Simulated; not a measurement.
Subject: the energy of the reaction as written. Reaction: 2 cell B → cell A + Al (fcc). A negative value means that the right-hand side lies lower.

Cell A: a cell of composition Al71, 2.64 g/cm³, strained in plane, with a, b and their angle held at those of Al (fcc, Fm-3m); spin state with PBE: run without spin, k-point mesh 6×4×2.
```
Al
1.0
    5.71335    -0.00011     0.13722
   -0.00016     8.57248     0.01328
    0.59538     0.03841    24.58800
Al
71
Direct
  0.09597   0.08799   0.01238
  0.99824   0.67351   0.17658
  0.48485   0.22475   0.23355
  0.46426   0.89878   0.40106
  0.46313   0.40129   0.48523
  0.25436   0.84012   0.08495
  0.25332   0.38674   0.14763
  0.20829   0.60815   0.36597
  0.20607   0.18350   0.41825
  0.23753   0.94254   0.20625
  0.23191   0.50513   0.25572
  0.22288   0.05602   0.31388
  0.21975   0.68704   0.47041
  0.50727   0.56534   0.06715
  0.49133   0.10331   0.12710
  0.97599   0.78180   0.28837
  0.96807   0.34207   0.33907
  0.22002   0.10861   0.52289
  0.18839   0.44430   0.68308
  0.17883   0.88596   0.73879
  0.15686   0.20997   0.89951
  0.16098   0.67976   0.96846
  0.45121   0.28268   0.60003
  0.44257   0.72267   0.65694
  0.40137   0.49724   0.87966
  0.38840   0.93488   0.92453
  0.45868   0.84119   0.55036
  0.43384   0.16926   0.71077
  0.42477   0.60630   0.76622
  0.41845   0.05126   0.81830
  0.40338   0.35590   0.98645
  0.20411   0.55627   0.57467
  0.19620   0.00432   0.63207
  0.17169   0.33182   0.79303
  0.15875   0.76915   0.84672
  0.57710   0.02220   0.01530
  0.49239   0.67515   0.17584
  0.98671   0.22514   0.23318
  0.96416   0.89848   0.40153
  0.96264   0.40101   0.48573
  0.76591   0.83066   0.09114
  0.74931   0.39723   0.15600
  0.70757   0.60773   0.36714
  0.70628   0.18286   0.41781
  0.74194   0.28096   0.05808
  0.74025   0.94386   0.20470
  0.73029   0.50967   0.25869
  0.72291   0.05637   0.31293
  0.71898   0.68714   0.47102
  0.01649   0.55379   0.06849
  0.00842   0.10972   0.12554
  0.47645   0.78202   0.28789
  0.46644   0.34184   0.33932
  0.71960   0.10819   0.52255
  0.68743   0.44390   0.68332
  0.67859   0.88596   0.73845
  0.65637   0.21308   0.90206
  0.65161   0.66977   0.96215
  0.95098   0.28241   0.60050
  0.94318   0.72336   0.65610
  0.90362   0.50149   0.87135
  0.89325   0.93270   0.92907
  0.96010   0.84148   0.54986
  0.93295   0.16876   0.71163
  0.92407   0.60819   0.76397
  0.91580   0.04980   0.81984
  0.93299   0.39835   0.97174
  0.70389   0.55620   0.57491
  0.69639   0.00446   0.63191
  0.66797   0.33141   0.79407
  0.65908   0.77027   0.84689
```

Cell B: a cell of composition Al36, 2.66 g/cm³, strained in plane, with a, b and their angle held at those of Al (fcc, Fm-3m); spin state with PBE: run without spin, k-point mesh 13×4×2.
```
CELL_PARAMETERS angstrom
      2.85750     0.00000     0.00000
      0.00000     8.57249     0.00000
      0.00000     0.00000    24.76139
ATOMIC_POSITIONS crystal
  Al 0.91508 0.00226 0.02163
  Al 0.91495 0.66854 0.18052
  Al 0.91491 0.22402 0.23520
  Al 0.91537 0.90113 0.40297
  Al 0.91845 0.40171 0.48563
  Al 0.41509 0.82792 0.09825
  Al 0.41496 0.38637 0.15372
  Al 0.41457 0.60801 0.36742
  Al 0.41523 0.18784 0.41843
  Al 0.41507 0.26820 0.04875
  Al 0.41495 0.94172 0.20841
  Al 0.41492 0.50422 0.25948
  Al 0.41509 0.05645 0.31549
  Al 0.41789 0.68860 0.47051
  Al 0.91515 0.55401 0.07336
  Al 0.91504 0.10610 0.12950
  Al 0.91496 0.78230 0.29066
  Al 0.91483 0.34215 0.34022
  Al 0.41826 0.10885 0.52163
  Al 0.41839 0.44257 0.68052
  Al 0.41843 0.88709 0.73520
  Al 0.41797 0.20998 0.90297
  Al 0.41488 0.70940 0.98563
  Al 0.91824 0.28319 0.59825
  Al 0.91837 0.72474 0.65372
  Al 0.91876 0.50310 0.86742
  Al 0.91810 0.92327 0.91843
  Al 0.91826 0.84291 0.54875
  Al 0.91839 0.16939 0.70841
  Al 0.91841 0.60689 0.75948
  Al 0.91824 0.05466 0.81549
  Al 0.91544 0.42251 0.97051
  Al 0.41818 0.55710 0.57336
  Al 0.41829 0.00501 0.62950
  Al 0.41837 0.32881 0.79066
  Al 0.41850 0.76896 0.84022
```

Reference: Al (fcc, Fm-3m), 1 atom in the cell, the relaxed perfect crystal repeated, atoms not moved again, k-point mesh 13×4×53 on the run's own vectors.

Computed with an electronic-structure code (plane waves, PAW), the program's default PAW set, cutoff 420 eV, 500 eV for r2SCAN. The structures are at rest with PBE, within the held lattices; other levels are single points on them. Neutral cells; Fermi-Dirac smearing of at most 0.10 eV in the solids, energies taken to zero width. The lattices are those relaxed with PBE or held as stated, so at other levels the solids can be strained, which adds to the spread. Larger cells are relaxed from a start prepared with the learned potential CHGNet, on a coarser mesh till forces fall under 0.03 eV/Å, which some starts already meet. A dispersion term (D3(BJ), or D4 for r2SCAN) was computed beside these levels and is taken off wherever the name lacks it. The PAW files were made for PBE and serve at the other functionals too. Space groups of crystals are read within 0.01 Å. Static lattices, no vibrational contributions. Cells are local rest points, mostly with their start's symmetry. No correction for cell size. The cells' k-point meshes differ in density, so the last digit is unsettled. Cell B has symmetry P2₁2₁2₁ within 0.02 Å and got no random move, so less symmetric positions, which may lie lower, weren't tried.

**Question.** What value does r2SCAN give?

**Answer.** 0.51 eV, for 2 cell B → cell A + Al (fcc).

**Question.** What do the other levels give, and how wide is the spread?

**Answer.** 
```
Level  value (eV)  less r2SCAN
-----  ----------  -----------
PBE          0.36        -0.15
```

The levels shown span 0.15 eV, from PBE (0.36) to r2SCAN (0.51).

The program is a first-principles code.
